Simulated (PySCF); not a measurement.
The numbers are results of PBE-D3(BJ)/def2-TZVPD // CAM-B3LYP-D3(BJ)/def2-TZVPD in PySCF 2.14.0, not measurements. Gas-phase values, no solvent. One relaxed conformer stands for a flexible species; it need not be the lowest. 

Reference species (SMILES): `CC(C)[SiH2][O-]` (C–C–Si–O torsion 62°) (charge -1, multiplicity 1).

```
Property     Value
--------  --------
HOMO      -0.10 eV
```

Changed species: `[O-][SiH2]B(O)O` (X = borono, proton removed; the reference has X = isopropyl, proton removed).

Task: What does the change do to the HOMO?

Result: the HOMO decreases by 0.33 eV, to -0.43 eV.
